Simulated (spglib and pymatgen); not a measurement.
## Sr$_{3}$Cr$_{2}$O$_{8}$ in R-3m

Space group R-3m, hexagonal axes (No. 166); a = b = 5.5577 Å, c = 20.2222 Å, α = β = 90.00°, γ = 120.00°

```json
[
 {"atom": "Sr", "site": "6c", "symmetry": "3m", "x": "0.0000", "y": "0.0000", "z": "0.2032"},
 {"atom": "Sr", "site": "3a", "symmetry": "-3m", "x": "0.0000", "y": "0.0000", "z": "0.0000"},
 {"atom": "Cr", "site": "6c", "symmetry": "3m", "x": "0.0000", "y": "0.0000", "z": "0.4061"},
 {"atom": "O", "site": "18h", "symmetry": ".m", "x": "0.1673", "y": "0.3345", "z": "0.1018"},
 {"atom": "O", "site": "6c", "symmetry": "3m", "x": "0.0000", "y": "0.0000", "z": "0.3228"}
]
```

Task: Decompose the zone-centre vibrations into irreducible representations and say which are IR or Raman active.

Result: Point group -3m, 13 atoms in the primitive cell, 39 modes. Γ = 5A1g + A2g + 6Eg + A1u + 6A2u + 7Eu. Acoustic: A2u + Eu. IR active: 5A2u + 6Eu. Raman active: 5A1g + 6Eg. Silent: A2g + A1u. (Labels as in phonopy's character tables, standard setting.)

Structure: Materials Project mp-18833, relaxed with DFT. (spglib and pymatgen; tolerance 0.01 Å.)
